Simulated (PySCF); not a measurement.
Gas-phase reaction: PH2 + P + 2 O2 = 2 HPO2

Energies from PySCF, thermal terms from the rigid-rotor harmonic-oscillator model, ideal gas at 1 bar. † marks an energy on the PBE0/def2-TZVP geometry and frequencies. CCSD(T) freezes the core. Open shells (unrestricted): PH2 (multiplicity 2), P (multiplicity 4), O2 (multiplicity 3); the rest are closed-shell singlets. PH2, HPO2: computed as isolated molecules; such fragments, hydroxides, amides, oligomers or adducts are transient or little studied in the gas. CCSD(T) isn't extrapolated to the basis-set limit; its ΔH°(298 K) is -1084.3 kJ in def2-SVP and -1300.2 kJ in def2-TZVPP. The harmonic model lacks anharmonicity and excited electronic states, which grow with temperature; levels with a mode under 35 cm⁻¹ are left out. Internal rotation in HPO2 is treated as a harmonic vibration of one conformer, which makes the entropy rough.

ΔH° and ΔS° at 298 K: BLYP/def2-TZVP† -1274 kJ, -263 J/K; CCSD(T)/def2-SVP† -1084 kJ, -263 J/K; HF/def2-TZVP† -970 kJ, -263 J/K; PBE/def2-TZVP† -1276 kJ, -263 J/K; PBE0/def2-SVP† -1114 kJ, -263 J/K; LDA/def2-TZVP† -1463 kJ, -263 J/K.

Question: With the heat capacities included, give log10 K (1 bar) at 500, 600, 1000, 1600, 2500 K from BLYP/def2-TZVP†, CCSD(T)/def2-SVP†, HF/def2-TZVP†, PBE/def2-TZVP†, PBE0/def2-SVP†, LDA/def2-TZVP†.

Answer: 
| T (K) | BLYP/def2-TZVP† | CCSD(T)/def2-SVP† | HF/def2-TZVP† | PBE/def2-TZVP† | PBE0/def2-SVP† | LDA/def2-TZVP† |
|---|---|---|---|---|---|---|
| 500 | 119.3 | 99.5 | 87.6 | 119.5 | 102.6 | 139.1 |
| 600 | 97.1 | 80.6 | 70.6 | 97.3 | 83.2 | 113.6 |
| 1000 | 52.7 | 42.8 | 36.9 | 52.8 | 44.4 | 62.6 |
| 1600 | 27.8 | 21.6 | 17.9 | 27.9 | 22.6 | 34.0 |
| 2500 | 13.0 | 9.0 | 6.6 | 13.0 | 9.6 | 16.9 |
